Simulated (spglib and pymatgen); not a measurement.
# Sr(SiPt)2: one structure

```yaml
crystal:
  lattice:
    - [-2.15170, 2.15170, 5.09603]
    - [2.15170, -2.15170, 5.09603]
    - [2.15170, 2.15170, -5.09603]
  atoms:
    - { symbol: Sr, position: [0.00000, 0.00000, 0.00000] }
    - { symbol: Si, position: [0.37313, 0.37313, 0.00000] }
    - { symbol: Si, position: [0.62687, 0.62687, 0.00000] }
    - { symbol: Pt, position: [0.75000, 0.25000, 0.50000] }
    - { symbol: Pt, position: [0.25000, 0.75000, 0.50000] }
```

Question: Convert this structure to an XYZ file.

Answer: 
```xyz
5
Lattice="-2.1517 2.1517 5.0960 2.1517 -2.1517 5.0960 2.1517 2.1517 -5.0960" Properties=species:S:1:pos:R:3 pbc="T T T"
Sr     0.0000     0.0000     0.0000
Si     0.0000     0.0000     3.8030
Si     0.0000     0.0000     6.3891
Pt     0.0000     2.1517     2.5480
Pt     2.1517     0.0000     2.5480
```

The structure is the DFT-relaxed one (GGA, GGA+U or r2SCAN) of Materials Project entry mp-1206424. By spglib and pymatgen, symprec 0.01 Å.
